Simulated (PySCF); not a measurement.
Gas-phase reaction: 3 GeCl₃ + H → GeHCl + 2 GeCl₄

Energies from PySCF, thermal terms from the rigid-rotor harmonic-oscillator model, ideal gas at 1 bar. † marks an energy on the PBE0/def2-TZVP geometry and frequencies; other levels use their own. MP2 and CCSD(T) freeze the core. 6-31G* has spherical d functions here. Open shells (unrestricted): GeCl₃ (multiplicity 2), H (multiplicity 2); the rest are closed-shell singlets. B3LYP is the form with VWN-RPA correlation. Ge: all electrons, no relativistic terms. GeCl₃, GeHCl: computed as isolated molecules; such fragments, hydroxides, amides, oligomers or adducts are transient or little studied in the gas. MP2 isn't extrapolated to the basis-set limit; its ΔH°(298 K) is -439.3 kJ in def2-SVP and -448.0 kJ in def2-TZVPP. CCSD(T) isn't extrapolated to the basis-set limit. The harmonic model lacks anharmonicity and excited electronic states, which grow with temperature; levels with a mode under 35 cm⁻¹ are left out.

ΔH° and ΔS° at 298 K: B3LYP/6-31G* -388 kJ, -165 J/K; CCSD(T)/def2-SVP† -451 kJ, -161 J/K; M06-2X/def2-TZVP† -406 kJ, -161 J/K; MP2/def2-SVP† -439 kJ, -161 J/K; PBE/def2-TZVP† -375 kJ, -161 J/K.

### Question
With the heat capacities included, give log10 K (1 bar) at 600, 1000, 1400, 1800, 2500 K from B3LYP/6-31G*, CCSD(T)/def2-SVP†, M06-2X/def2-TZVP†, MP2/def2-SVP†, PBE/def2-TZVP†.

### Answer
```tsv
T (K)	B3LYP/6-31G*	CCSD(T)/def2-SVP†	M06-2X/def2-TZVP†	MP2/def2-SVP†	PBE/def2-TZVP†
600	25.1	30.8	26.9	29.8	24.1
1000	11.5	15.0	12.6	14.4	11.0
1400	5.6	8.2	6.5	7.7	5.3
1800	2.4	4.4	3.1	4.1	2.2
2500	-0.8	0.7	-0.2	0.5	-0.9
```
